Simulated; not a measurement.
## Functionals side by side, with their cost (level): Li5NbO5 (P1, 11 atoms in the cell)

Cell: a = 5.3342 Å, b = 5.3342 Å, c = 5.8851 Å, α = 107.42°, β = 107.42°, γ = 44.80°.

Program: an electronic-structure code, default PAW files made with PBE; each row names its functional.

Base settings: basis.ecutwfc = 30.9 Ry; kpoints.mp_grid.grid = 4 4 2; hamiltonian.xc = hse06; hamiltonian.pseudopotentials = {kind: paw} (the program's default PAW files); scf.occupations.method = fixed.

Differences are taken from HSE06, a reference of convenience: it is no measurement, and no ranking of the functionals follows.

Core times come from one kind of shared machine and are given to one figure; runs under 30 s give none.

The starting cell comes from a database of computed structures (which also holds hypothetical and non-ambient phases and stackings), without a prior relaxation at this level. Its atoms were displaced at random from the sites of space group no. 12. In the base run, with a pressure of about -6 GPa the cell is away from its equilibrium volume at this level. In the base run, forces exceed 1 eV/Å. The program's pressure includes its estimate of the finite-basis (Pulay) stress.

```
level   gap on the mesh less reference (eV)  pressure less reference (GPa)  largest difference in the force on any atom (eV/Å)  core time / reference (rough)
------  -----------------------------------  -----------------------------  --------------------------------------------------  -----------------------------
PBEsol                               -1.378                           1.42                                               0.489                              –
PBE0                                  0.759                          -0.01                                               0.008                              1
HSE06                                 0.000                           0.00                                               0.000                              1
```

PBEsol ran in under 30 s, against roughly 200 s for HSE06.

Keys are those of the program.
